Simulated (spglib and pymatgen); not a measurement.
**Hf5Sn4 in P6₃/mcm**

Space group P6₃/mcm (No. 193); a = 8.7254 Å, b = 8.7254 Å, c = 5.8692 Å, α = 90.00°, β = 90.00°, γ = 120.00°

| atom | site | symmetry | x | y | z |
|---|---|---|---|---|---|
| Hf | 4d | 3.2 | 0.3333 | 0.6667 | 0.0000 |
| Hf | 6g | m2m | 0.2816 | 0.2816 | 0.7500 |
| Sn | 2b | -3.m | 0.0000 | 0.0000 | 0.0000 |
| Sn | 6g | m2m | 0.3874 | 0.3874 | 0.2500 |

In the conventional cell, repeated periodically, the Hf atom at (0.3333, 0.6667, 0.0000) of the first cell is removed; no atom relaxes.

Question: What space group results, and how do the sites split?

Answer: Trigonal, point group 32 (order 6, from 24), Pearson symbol hP17. (No energy is implied.) Sites in one of the equivalent settings:

Space group P312 (No. 149); a = b = 8.7254 Å, c = 5.8692 Å, α = β = 90.00°, γ = 120.00°

| atom | site | symmetry | x | y | z |
|---|---|---|---|---|---|
| Hf | 1e | 3.2 | 0.6667 | 0.3333 | 0.0000 |
| Hf | 1f | 3.2 | 0.6667 | 0.3333 | 0.5000 |
| Hf | 1d | 3.2 | 0.3333 | 0.6667 | 0.5000 |
| Hf | 6l | 1 | 0.2816 | 0.2816 | 0.7500 |
| Sn | 1a | 3.2 | 0.0000 | 0.0000 | 0.0000 |
| Sn | 1b | 3.2 | 0.0000 | 0.0000 | 0.5000 |
| Sn | 6l | 1 | 0.3874 | 0.3874 | 0.2500 |

Coordinates from mp-510691 of the Materials Project (computed, not measured). Analysis: spglib and pymatgen, 0.01 Å.
